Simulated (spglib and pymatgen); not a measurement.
Tb3CuSnSe7 structure problem

Consider the following.

```
Tb3CuSnSe7
1.0
   10.27758     0.00000     0.00000
   -5.13879     8.90065     0.00000
    0.00000     0.00000     6.50756
Tb Cu Sn Se
6 2 2 14
Direct
  0.84952   0.20696   0.40139
  0.64256   0.84952   0.90139
  0.79304   0.64256   0.40139
  0.15048   0.79304   0.90139
  0.35744   0.15048   0.40139
  0.20696   0.35744   0.90139
  0.00000   0.00000   0.00025
  0.00000   0.00000   0.50025
  0.33333   0.66667   0.32966
  0.66667   0.33333   0.82966
  0.56074   0.07875   0.64796
  0.48199   0.56074   0.14796
  0.92125   0.48199   0.64796
  0.43926   0.92125   0.14796
  0.51801   0.43926   0.64796
  0.07875   0.51801   0.14796
  0.66667   0.33333   0.22219
  0.33333   0.66667   0.72219
  0.11575   0.85159   0.47341
  0.26416   0.11575   0.97341
  0.14841   0.26416   0.47341
  0.88425   0.14841   0.97341
  0.73584   0.88425   0.47341
  0.85159   0.73584   0.97341
```

Question: Determine the space group and list the independent atoms.

Answer: Hexagonal, point group 6, Pearson symbol hP24; the primitive cell holds 24 atoms. Sites, in one of the equivalent choices of origin:

Space group P6₃ (No. 173); a = 10.278 Å, b = 10.278 Å, c = 6.508 Å, α = 90.00°, β = 90.00°, γ = 120.00°

```json
[
 {"atom": "Tb", "site": "6c", "symmetry": "1", "x": "0.3574", "y": "0.1505", "z": "0.4014"},
 {"atom": "Cu", "site": "2a", "symmetry": "3..", "x": "0.0000", "y": "0.0000", "z": "0.0002"},
 {"atom": "Sn", "site": "2b", "symmetry": "3..", "x": "0.3333", "y": "0.6667", "z": "0.3297"},
 {"atom": "Se", "site": "6c", "symmetry": "1", "x": "0.0787", "y": "0.5180", "z": "0.1480"},
 {"atom": "Se", "site": "2b", "symmetry": "3..", "x": "0.6667", "y": "0.3333", "z": "0.2222"},
 {"atom": "Se", "site": "6c", "symmetry": "1", "x": "0.1484", "y": "0.2642", "z": "0.4734"}
]
```

Coordinates from mp-18126 of the Materials Project (computed, not measured). Analysis: spglib and pymatgen, 0.01 Å.
